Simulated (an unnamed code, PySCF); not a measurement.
Gas-phase reaction (SMILES): CC(C)O [propan-2-ol] → [OH] (HO) + C[CH]C; the C-O bond at the site shown breaks (other sites are not compared here).

Each molecule is optimised on its own at B3LYP-D3(BJ)/def2-TZVP (unnamed code), one conformer each, not searched for the lowest. Valence correlation only, unless marked. Open shells are spin-unrestricted. No spin-orbit coupling. Non-relativistic. CBS marks a two-point X^-3 extrapolation of the correlation energy; Hartree-Fock from the larger set. [CCSD(T)-MP2]/basis is that difference in the basis named. Thermal terms are rigid-rotor harmonic-oscillator values from B3LYP-D3(BJ) frequencies (PySCF) at 298.15 K and 1 atm. 1 Eh = 627.5095 kcal/mol.

```json
[
 {"species": "CC(C)O", "E, RI-MP2/CBS(cc-pVTZ,cc-pVQZ)+[CCSD(T)-MP2]/cc-pVTZ (unnamed code) (Eh)": "-194.14557", "E, B3LYP-D3(BJ)/def2-TZVPD (unnamed code + dftd3) (Eh)": "-194.45695", "H - E (Eh)": "0.11401"},
 {"species": "[OH] (HO)", "E, RI-MP2/CBS(cc-pVTZ,cc-pVQZ)+[CCSD(T)-MP2]/cc-pVTZ (unnamed code) (Eh)": "-75.67540", "E, B3LYP-D3(BJ)/def2-TZVPD (unnamed code + dftd3) (Eh)": "-75.77058", "H - E (Eh)": "0.01169"},
 {"species": "C[CH]C", "E, RI-MP2/CBS(cc-pVTZ,cc-pVQZ)+[CCSD(T)-MP2]/cc-pVTZ (unnamed code) (Eh)": "-118.30800", "E, B3LYP-D3(BJ)/def2-TZVPD (unnamed code + dftd3) (Eh)": "-118.53612", "H - E (Eh)": "0.09378"}
]
```

Work out ΔE and ΔH at 298.15 K at the first level, then ΔH at the second.


1. ΔE = [(-75.67540) + (-118.30800)] - [(-194.14557)] = 0.16217 Eh = 101.8 kcal/mol at RI-MP2/CBS(cc-pVTZ,cc-pVQZ)+[CCSD(T)-MP2]/cc-pVTZ.
2. The terms H - E add up to -0.00854 Eh, so ΔH = (0.16217 + (-0.00854))×627.5095 = 96.4 kcal/mol.
3. At B3LYP-D3(BJ)/def2-TZVPD the same steps give ΔE = 94.3 and ΔH = 88.9 kcal/mol, a shift of -7.5 from the first level.
4. Tabulated enthalpies of formation (CC(C)O -65.2 kcal/mol, ATcT 1.112; [OH] (HO) 9.4 kcal/mol, G2/97 table; C[CH]C 21.5 kcal/mol, G2/97 table) give ΔH = 96.1, so the errors are +0.3 and -7.2 kcal/mol; the tables hold anharmonic motion, scalar relativity, spin-orbit effects, and any other conformers, which both levels lack, and core correlation, which the frozen-core level lacks. G2/97 and CRC values are older and not checked against later work.
